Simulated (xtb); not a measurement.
xtb input:

```bash
xtb mol.xyz --gfn 2 --sp --chrg -1 --uhf 0
```
mol.xyz:
```
4

Ge    -1.07623954    -0.33385823     0.28248897
F     -1.65312150     1.36401441    -0.11715138
Br     1.44717150    -0.01985350    -0.19308514
H     -1.33324393    -0.89779389    -1.22730481
```

Question: Predict the final energy.

Answer: -11.62162 Eh (GFN2-xTB).

It need not be the lowest isomer of its formula. Whether it binds its extra electron was not tested at this geometry.
